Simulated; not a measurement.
Mean-square displacements in Ge, cell Ge64, first heated far above this temperature, then brought to it [in the run: mean temperature 1236 K (target 1310 K); density 5.13 g/cm³, volume +4 % from the start crystal's; one k-point, which a denser mesh shifts by 0.1 GPa in pressure and 0.10 eV/Å in forces], at 1236 K. Level of theory: PBE (plane waves, norm-conserving potentials).

```tsv
t (ps)	MSD Ge (Å²)
0.024	0.024
0.033	0.044
0.051	0.101
0.072	0.186
0.108	0.361
0.159	0.629
0.231	1.03
0.339	1.73
0.495	2.87
0.723	4.67
1.056	7.36
1.542	11.3
2.250	17.3
3.285	25.6
4.800	39.5
```

### Question
Which species diffuse, and with what coefficients (D = slope/6 at long times)?

### Answer
All species diffuse (liquid). D(Ge) = 14 × 10⁻⁵ cm²/s (± 11 % between four groups of atoms) (1 Å²/ps = 10⁻⁴ cm²/s; fit over 20 to 60 % of the run; no finite-size correction, which would raise a liquid's D by some tens of per cent).
